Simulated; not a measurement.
# GaN (honeycomb monolayer): the gap under strain at three levels

Does the cheap functional get the change of gap under strain right for GaN (honeycomb monolayer)?

Program: an electronic-structure code. Level of theory: a semilocal functional, HSE06 and G0W0, plane waves, PAW. Results are calculated unless marked as measured.

Report form: the programs' logs are mostly left out.

## (1) Starting point

The cell holds 2 atoms: 1 Ga and 1 N. Cell: a = 3.212 Å, b = 3.212 Å, c = 23.200 Å, α = 90.0°, β = 90.0°, γ = 120.0°. Vacuum lies along c.

The cell is a database's relaxed one; the positions were relaxed with PBE. The runs that relaxed it are not among those shown. The Coulomb interaction is cut off across the vacuum.

## (2) Unstrained: PBE

This step: DFT, PBE, plane waves, PAW; PAW set soft_1.

input.yaml reads:

```yaml
crystal:
  lattice:
    - [3.2121603633, 0.0, 0.0]
    - [-1.6060801816, 2.7818124756, 0.0]
    - [0.0, 0.0, 23.2]
  atoms:
    - { symbol: Ga, position: [0.3333333333, 0.6666666667, 0.5] }
    - { symbol: "N", position: [0.6666666667, 0.3333333333, 0.5] }
  periodic: [true, true, false]
kpoints:
  mp_grid: { grid: [9, 9, 1] }
  band_path:
    path: [[0.0, 0.0, 0.0], [0.5, 0.0, 0.0], [0.3333333333, 0.3333333333, 0.0]]
    npoints: 1
hamiltonian:
  xc: pbe
  pseudopotentials: { kind: paw, paw: { folder: soft_1 } }
scf:
  occupations: { method: fermi_dirac, width: 0.02 }
  n_extra_bands: 4
output:
  eigenvalues: true
  write_density: true
  write_potential: true
  elf: true
  volumetric_format: npy
```

The run is started by

```sh
$ dft run input.yaml --threads 4 --pin off --max-ram 17510MiB --backend cpu --events-out ev --progress --plain --runs-dir out
```

It took 1.9 s on 4 threads of Arm Neoverse V1, shared host; peak memory 0.41 GiB.

Numbers from this step:

```
gap                             : 2.156 eV
valence top at                  : K
conduction bottom at            : Γ
least direct gap                : 2.454 eV
cell height                     : 23.2 Å
thickness between outer atoms   : 0 Å
ionisation potential (top face) : 5.294 eV
electron affinity (top face)    : 3.138 eV
```

The gap is indirect, with the least direct gap 0.30 eV higher.

## (3) Unstrained: G0W0

G0W0 replaces the xc potential by the self-energy, built once from these orbitals. Only a window of levels is corrected, while the sums run over the empty bands that the input names. This step takes PAW set soft_1 files.

This step: G0W0 on PBE, plane waves, PAW; PAW set soft_1.

input.yaml, the sections that differ from step 2:

```yaml
kpoints:
  mp_grid: { grid: [6, 6, 1] }
scf:
  occupations: { method: fixed }
gw:
  n_empty_bands: 218
  ecut_chi: 60.0
  qp_bands: [v2, c2]
  qp_kpoints: band_edges
  screening: { model: contour_deformation }
# crystal, hamiltonian: as in step 2
# output: removed
```

Wall time 38 s (4 threads); peak memory 1.4 GiB.

Numbers from this step:

| Property | Result |
| --- | --- |
| bands summed | 227 |
| plane waves in the screening matrix | 209 |
| q-points in the mesh | 36 |
| G0W0 gap on the mesh | 4.034 eV |
| k of the valence top | 0.3333, 0.3333, 0 |
| k of the conduction bottom | 0, 0, 0 |
| starting gap on the mesh | 2.154 eV |
| Z at the valence top | 0.7335 |
| Z at the conduction bottom | 0.8024 |
| least direct G0W0 gap on the computed points | 4.306 eV |

The gap on the mesh goes from 2.15 eV to 4.03 eV, a correction of +1.88 eV. Between the two edge states, bare exchange in place of the xc potential would open the gap by 7.86 eV, and correlation takes back 5.97 eV.

## (4) Unstrained: excitons

Optical absorption needs the electron-hole interaction, solved here in a basis of vertical transitions on the mesh. The screening is rebuilt for this mesh, statically, with 97 empty bands and 90 eV, which need not match the G0W0 run that gave the shift.

This step: Bethe-Salpeter equation with static RPA screening on PBE, plane waves, PAW; PAW set soft_1.

input.yaml, the sections that differ from step 3:

```yaml
kpoints:
  mp_grid: { grid: [9, 9, 1] }
gw:
  n_empty_bands: 97
  ecut_chi: 90
  qp_bands: [v1, c1]
  qp_kpoints: []
  bse:
    transition_bands: [v2, c2]
    qp_source: scissors
    spin: singlet
    broadening: 0.05
    e_max: 7
    de: 0.05
    n_excitons: 12
    scissors: 1.855
# crystal, hamiltonian, scf: as in step 3
```

Elapsed: 26 s, on 4 threads; peak memory 0.72 GiB.

Numbers from this step:

```
lowest singlet exciton                                         : 2.981 eV
binding of the lowest state below the direct gap               : 1.329 eV
first strong exciton (over a fiftieth of the strongest listed) : 2.981 eV
direct gap of the transition levels                            : 4.309 eV
transitions in the window                                      : 324
```

The lowest singlet stands at 2.981 eV, 1.329 eV under the least direct gap on its mesh.

## (5) Unstrained: PBE+SOC

Spin-orbit coupling can split or shift the edges; a non-collinear run measures by how much.

This step: DFT, PBE with spin-orbit coupling, plane waves, PAW; PAW set soft_1.

input.yaml reads:

```yaml
crystal:
  lattice:
    - [3.2121603633, 0.0, 0.0]
    - [-1.6060801816, 2.7818124756, 0.0]
    - [0.0, 0.0, 23.2]
  atoms:
    - { symbol: Ga, position: [0.3333333333, 0.6666666667, 0.5] }
    - { symbol: "N", position: [0.6666666667, 0.3333333333, 0.5] }
  periodic: [true, true, false]
kpoints:
  mp_grid: { grid: [9, 9, 1] }
  band_path:
    path: [[0.0, 0.0, 0.0], [0.5, 0.0, 0.0], [0.3333333333, 0.3333333333, 0.0]]
    npoints: 1
hamiltonian:
  xc: pbe
  pseudopotentials: { kind: paw_fr, paw: { folder: soft_1 } }
scf:
  occupations: { method: fermi_dirac, width: 0.02 }
  n_extra_bands: 8
magnetization:
  noncollinear: true
  spin_orbit: true
output:
  eigenvalues: true
```

Wall time 8.3 s (4 threads); peak memory 0.81 GiB; 30 s of CPU time.

This step gave:

| Item | Value |
| --- | --- |
| gap | 2.152 eV |
| valence top at | K |
| conduction bottom at | Γ |
| least direct gap | 2.449 eV |
| cell height | 23.2 Å |
| thickness between outer atoms | 0 Å |
| ionisation potential (top face) | 5.291 eV |
| electron affinity (top face) | 3.138 eV |

The gap is that of PBE.

## (6) Unstrained: HSE06

HSE06 mixes in a quarter of exact exchange at short range. Exchange couples all pairs of k points, which makes a full band path dear, so levels are read on the mesh and at chosen points.

This step: DFT, HSE06, plane waves, PAW; PAW set soft_1.

input.yaml, the sections that differ from step 5:

```yaml
kpoints:
  mp_grid: { grid: [6, 6, 1] }
  band_path:
    path: [[0.0, 0.0, 0.0], [0.5, 0.0, 0.0], [0.3333333333, 0.3333333333, 0.0]]
    npoints: 1
hamiltonian:
  xc: hse06
  pseudopotentials: { kind: paw, paw: { folder: soft_1 } }
scf:
  occupations: { method: fixed }
  n_extra_bands: 4
# crystal, output: as in step 5
# magnetization: removed
```

Wall time 28 s (4 threads); peak memory 2 GiB.

This step gave:

| Quantity | Value |
| --- | --- |
| gap | 3.408 eV |
| valence top at | K |
| conduction bottom at | Γ |
| least direct gap | 3.658 eV |
| ionisation potential (top face) | 6.001 eV |
| electron affinity (top face) | 2.593 eV |

The gap stands +1.25 eV against PBE.

## (7) Biaxial in xy -1.5 %: PBE

This step: DFT, PBE, plane waves, PAW; PAW set soft_1.

The cell differs from the one that the last finished run ended in (a 3.212 → 3.164 Å, b 3.212 → 3.164 Å).

input.yaml reads:

```yaml
crystal:
  lattice:
    - [3.1639779578, 0.0, 0.0]
    - [-1.5819889789, 2.7400852885, 0.0]
    - [0.0, 0.0, 23.2]
  atoms:
    - { symbol: Ga, position: [0.3333333333, 0.6666666667, 0.5] }
    - { symbol: "N", position: [0.6666666667, 0.3333333333, 0.5] }
  periodic: [true, true, false]
kpoints:
  mp_grid: { grid: [9, 9, 1] }
  band_path:
    path: [[0.0, 0.0, 0.0], [0.5, 0.0, 0.0], [0.3333333333, 0.3333333333, 0.0]]
    npoints: 1
hamiltonian:
  xc: pbe
  pseudopotentials: { kind: paw, paw: { folder: soft_1 } }
scf:
  occupations: { method: fermi_dirac, width: 0.02 }
  n_extra_bands: 4
output:
  eigenvalues: true
```

It took 1.6 s on 4 threads; peak memory 0.4 GiB; 5.5 s of CPU time.

This step gave:

```yaml
gap: 2.414 eV
valence_top_at: K
conduction_bottom_at: k = Γ
least_direct_gap: 2.597 eV
ionisation_potential_top_face: 5.276 eV
electron_affinity_top_face: 2.862 eV
```

The gap is indirect, with the least direct gap 0.18 eV higher.

## (8) Biaxial in xy -1.5 %: G0W0

This step: G0W0 on PBE, plane waves, PAW; PAW set soft_1.

input.yaml, the sections that differ from step 7:

```yaml
kpoints:
  mp_grid: { grid: [6, 6, 1] }
scf:
  occupations: { method: fixed }
gw:
  n_empty_bands: 218
  ecut_chi: 60.0
  qp_bands: [v2, c2]
  qp_kpoints: band_edges
  screening: { model: contour_deformation }
# crystal, hamiltonian: as in step 7
# output: removed
```

Run time: 35 s. Hardware: 4 threads; peak memory 1.4 GiB.

Numbers from this step:

```
bands summed                                 : 227
plane waves in the screening matrix          : 167
G0W0 gap on the mesh                         : 4.346 eV
k of the valence top                         : 0.3333, 0.3333, 0
k of the conduction bottom                   : 0, 0, 0
starting gap on the mesh                     : 2.412 eV
least direct G0W0 gap on the computed points : 4.515 eV
```

The gap on the mesh goes from 2.41 eV to 4.35 eV, a correction of +1.93 eV. Between the two edge states, bare exchange in place of the xc potential would open the gap by 7.80 eV, and correlation takes back 5.87 eV.

## (9) Biaxial in xy -1.5 %: excitons

This step: Bethe-Salpeter equation with static RPA screening on PBE, plane waves, PAW; PAW set soft_1.

input.yaml, the sections that differ from step 8:

```yaml
kpoints:
  mp_grid: { grid: [9, 9, 1] }
gw:
  n_empty_bands: 94
  ecut_chi: 90
  qp_bands: [v1, c1]
  qp_kpoints: []
  bse:
    transition_bands: [v2, c2]
    qp_source: scissors
    spin: singlet
    broadening: 0.05
    e_max: 7
    de: 0.05
    n_excitons: 12
    scissors: 1.922
# crystal, hamiltonian, scf: as in step 8
```

Wall time 25 s (4 threads); peak memory 0.7 GiB; 91 s of CPU time.

This step gave:

| Property | Result |
| --- | --- |
| lowest singlet exciton | 3.143 eV |
| binding of the lowest state below the direct gap | 1.376 eV |
| first strong exciton (over a fiftieth of the strongest listed) | 3.143 eV |
| direct gap of the transition levels | 4.519 eV |
| transitions in the window | 324 |

The lowest singlet stands at 3.143 eV, 1.376 eV under the least direct gap on its mesh.

## (10) Biaxial in xy -1.5 %: PBE+SOC

This step: DFT, PBE with spin-orbit coupling, plane waves, PAW; PAW set soft_1.

input.yaml reads:

```yaml
crystal:
  lattice:
    - [3.1639779578, 0.0, 0.0]
    - [-1.5819889789, 2.7400852885, 0.0]
    - [0.0, 0.0, 23.2]
  atoms:
    - { symbol: Ga, position: [0.3333333333, 0.6666666667, 0.5] }
    - { symbol: "N", position: [0.6666666667, 0.3333333333, 0.5] }
  periodic: [true, true, false]
kpoints:
  mp_grid: { grid: [9, 9, 1] }
  band_path:
    path: [[0.0, 0.0, 0.0], [0.5, 0.0, 0.0], [0.3333333333, 0.3333333333, 0.0]]
    npoints: 1
hamiltonian:
  xc: pbe
  pseudopotentials: { kind: paw_fr, paw: { folder: soft_1 } }
scf:
  occupations: { method: fermi_dirac, width: 0.02 }
  n_extra_bands: 8
magnetization:
  noncollinear: true
  spin_orbit: true
output:
  eigenvalues: true
  write_density: true
  write_potential: true
  elf: true
  volumetric_format: npy
```

It took 8.3 s on 4 threads; peak memory 0.82 GiB; 30 s of CPU time.

Numbers from this step:

```yaml
gap: 2.410 eV
valence_top_at: K
conduction_bottom_at: Γ
least_direct_gap: 2.592 eV
ionisation_potential_top_face: 5.272 eV
electron_affinity_top_face: 2.861 eV
```

The gap is that of PBE.

## (11) Biaxial in xy -1.5 %: HSE06

This step: DFT, HSE06, plane waves, PAW; PAW set soft_1.

input.yaml reads:

```yaml
crystal:
  lattice:
    - [3.1639779578, 0.0, 0.0]
    - [-1.5819889789, 2.7400852885, 0.0]
    - [0.0, 0.0, 23.2]
  atoms:
    - { symbol: Ga, position: [0.3333333333, 0.6666666667, 0.5] }
    - { symbol: "N", position: [0.6666666667, 0.3333333333, 0.5] }
  periodic: [true, true, false]
kpoints:
  mp_grid: { grid: [6, 6, 1] }
  band_path:
    path: [[0.0, 0.0, 0.0], [0.5, 0.0, 0.0], [0.3333333333, 0.3333333333, 0.0]]
    npoints: 1
hamiltonian:
  xc: hse06
  pseudopotentials: { kind: paw, paw: { folder: soft_1 } }
scf:
  occupations: { method: fixed }
  n_extra_bands: 4
output:
  eigenvalues: true
```

Run time: 27 s. Hardware: 4 threads; peak memory 1.9 GiB; 99 s of CPU time.

Numbers from this step:

```yaml
gap: 3.648 eV
valence_top_at: K
conduction_bottom_at: Γ
least_direct_gap: 3.803 eV
ionisation_potential_top_face: 5.987 eV
electron_affinity_top_face: 2.339 eV
```

The gap stands +1.23 eV against PBE.

## (12) Biaxial in xy -0.5 %: PBE

This step: DFT, PBE, plane waves, PAW; PAW set soft_1.

The cell differs from the one that the last finished run ended in (a 3.164 → 3.196 Å, b 3.164 → 3.196 Å).

input.yaml reads:

```yaml
crystal:
  lattice:
    - [3.1960995615, 0.0, 0.0]
    - [-1.5980497807, 2.7679034133, 0.0]
    - [0.0, 0.0, 23.2]
  atoms:
    - { symbol: Ga, position: [0.3333333333, 0.6666666667, 0.5] }
    - { symbol: "N", position: [0.6666666667, 0.3333333333, 0.5] }
  periodic: [true, true, false]
kpoints:
  mp_grid: { grid: [9, 9, 1] }
  band_path:
    path: [[0.0, 0.0, 0.0], [0.5, 0.0, 0.0], [0.3333333333, 0.3333333333, 0.0]]
    npoints: 1
hamiltonian:
  xc: pbe
  pseudopotentials: { kind: paw, paw: { folder: soft_1 } }
scf:
  occupations: { method: fermi_dirac, width: 0.02 }
  n_extra_bands: 4
output:
  eigenvalues: true
```

The job ended after 1.6 s (4 threads; peak memory 0.41 GiB).

Numbers from this step:

```yaml
gap: 2.244 eV
valence_top_at: K
conduction_bottom_at: Γ
least_direct_gap: 2.505 eV
ionisation_potential_top_face: 5.288 eV
electron_affinity_top_face: 3.044 eV
```

The gap is indirect, with the least direct gap 0.26 eV higher.

## (13) Biaxial in xy -0.5 %: G0W0

This step: G0W0 on PBE, plane waves, PAW; PAW set soft_1.

input.yaml, the sections that differ from step 12:

```yaml
kpoints:
  mp_grid: { grid: [6, 6, 1] }
scf:
  occupations: { method: fixed }
gw:
  n_empty_bands: 218
  ecut_chi: 60.0
  qp_bands: [v2, c2]
  qp_kpoints: band_edges
  screening: { model: contour_deformation }
# crystal, hamiltonian: as in step 12
# output: removed
```

It took 35 s on 4 threads; peak memory 1.4 GiB.

Numbers from this step:

```yaml
bands_summed: 227
plane_waves_in_the_screening_matrix: 197
g0w0_gap_on_the_mesh: 4.144 eV
k_of_the_valence_top: 0.3333, 0.3333, 0
k_of_the_conduction_bottom: 0, 0, 0
starting_gap_on_the_mesh: 2.242 eV
least_direct_g0w0_gap_on_the_computed_points: 4.383 eV
```

The gap on the mesh goes from 2.24 eV to 4.14 eV, a correction of +1.90 eV. Between the two edge states, bare exchange in place of the xc potential would open the gap by 7.84 eV, and correlation takes back 5.94 eV.

## (14) Biaxial in xy -0.5 %: excitons

This step: Bethe-Salpeter equation with static RPA screening on PBE, plane waves, PAW; PAW set soft_1.

input.yaml, the sections that differ from step 13:

```yaml
kpoints:
  mp_grid: { grid: [9, 9, 1] }
gw:
  n_empty_bands: 96
  ecut_chi: 90
  qp_bands: [v1, c1]
  qp_kpoints: []
  bse:
    transition_bands: [v2, c2]
    qp_source: scissors
    spin: singlet
    broadening: 0.05
    e_max: 7
    de: 0.05
    n_excitons: 12
    scissors: 1.881
# crystal, hamiltonian, scf: as in step 13
```

Wall time 26 s (4 threads); peak memory 0.71 GiB; 96 s of CPU time.

This step gave:

- lowest singlet exciton: 3.041 eV
- binding of the lowest state below the direct gap: 1.345 eV
- first strong exciton (over a fiftieth of the strongest listed): 3.041 eV
- direct gap of the transition levels: 4.386 eV
- transitions in the window: 324

The lowest singlet stands at 3.041 eV, 1.345 eV under the least direct gap on its mesh.

## (15) Biaxial in xy -0.5 %: PBE+SOC

This step: DFT, PBE with spin-orbit coupling, plane waves, PAW; PAW set soft_1.

input.yaml reads:

```yaml
crystal:
  lattice:
    - [3.1960995615, 0.0, 0.0]
    - [-1.5980497807, 2.7679034133, 0.0]
    - [0.0, 0.0, 23.2]
  atoms:
    - { symbol: Ga, position: [0.3333333333, 0.6666666667, 0.5] }
    - { symbol: "N", position: [0.6666666667, 0.3333333333, 0.5] }
  periodic: [true, true, false]
kpoints:
  mp_grid: { grid: [9, 9, 1] }
  band_path:
    path: [[0.0, 0.0, 0.0], [0.5, 0.0, 0.0], [0.3333333333, 0.3333333333, 0.0]]
    npoints: 1
hamiltonian:
  xc: pbe
  pseudopotentials: { kind: paw_fr, paw: { folder: soft_1 } }
scf:
  occupations: { method: fermi_dirac, width: 0.02 }
  n_extra_bands: 8
magnetization:
  noncollinear: true
  spin_orbit: true
output:
  eigenvalues: true
```

The job ended after 7.9 s (4 threads; peak memory 0.8 GiB; 28 s of CPU time).

Numbers from this step:

```yaml
gap: 2.241 eV
valence_top_at: K
conduction_bottom_at: Γ
least_direct_gap: 2.500 eV
ionisation_potential_top_face: 5.285 eV
electron_affinity_top_face: 3.044 eV
```

The gap is that of PBE.

## (16) Biaxial in xy -0.5 %: HSE06

This step: DFT, HSE06, plane waves, PAW; PAW set soft_1.

input.yaml, the sections that differ from step 15:

```yaml
kpoints:
  mp_grid: { grid: [6, 6, 1] }
  band_path:
    path: [[0.0, 0.0, 0.0], [0.5, 0.0, 0.0], [0.3333333333, 0.3333333333, 0.0]]
    npoints: 1
hamiltonian:
  xc: hse06
  pseudopotentials: { kind: paw, paw: { folder: soft_1 } }
scf:
  occupations: { method: fixed }
  n_extra_bands: 4
# crystal, output: as in step 15
# magnetization: removed
```

Run time: 27 s. Hardware: 4 threads; peak memory 2 GiB; 1.7 min of CPU time.

This step gave:

```
gap                             : 3.491 eV
valence top at                  : K
conduction bottom at            : Γ
least direct gap                : 3.711 eV
ionisation potential (top face) : 5.996 eV
electron affinity (top face)    : 2.506 eV
```

The gap stands +1.25 eV against PBE.

## (17) Uniaxial along x -0.5 %: PBE

This step: DFT, PBE, plane waves, PAW; PAW set soft_1.

The cell differs from the one that the last finished run ended in (b 3.196 → 3.208 Å).

input.yaml reads:

```yaml
crystal:
  lattice:
    - [3.1960995615, 0.0, 0.0]
    - [-1.5980497807, 2.7818124756, 0.0]
    - [0.0, 0.0, 23.2]
  atoms:
    - { symbol: Ga, position: [0.3336816269, 0.6673632537, 0.5] }
    - { symbol: "N", position: [0.6663183731, 0.3326367463, 0.5] }
  periodic: [true, true, false]
kpoints:
  mp_grid: { grid: [9, 9, 1] }
  band_path:
    path: [[0.0, 0.0, 0.0], [0.5, 0.0, 0.0], [0.3333333333, 0.3333333333, 0.0]]
    npoints: 1
hamiltonian:
  xc: pbe
  pseudopotentials: { kind: paw, paw: { folder: soft_1 } }
scf:
  occupations: { method: fermi_dirac, width: 0.02 }
  n_extra_bands: 4
output:
  eigenvalues: true
  write_density: true
  write_potential: true
  elf: true
  volumetric_format: npy
```

Run time: 3.4 s. Hardware: 4 threads; peak memory 0.45 GiB.

This step gave:

```yaml
gap: 2.200 eV
valence_top_at: K
conduction_bottom_at: Γ
least_direct_gap: 2.456 eV
ionisation_potential_top_face: 5.291 eV
electron_affinity_top_face: 3.092 eV
```

The gap is indirect, with the least direct gap 0.26 eV higher.

(Part 1 of 2 ends here.)

[Paths, hosts, dates, memory and timing lines, banners, echoed tables and standing remarks are left out of the program output.]

[Logs are printed without paths, hosts, clocks, repeated set-up lines and the standing remarks that a program may print on its own settings, such as how far it seeks lower states.]

[Runs of the session that timed out or met a known fault of the program may be left out.]

[Cells called generated may have been cut or substituted from an entry of the Crystallography Open Database or the Materials Project.]

[Hosts, paths, dates, database ids (printed as entryN), source tags and the programs' standing remarks are cut or masked in the printed files.]
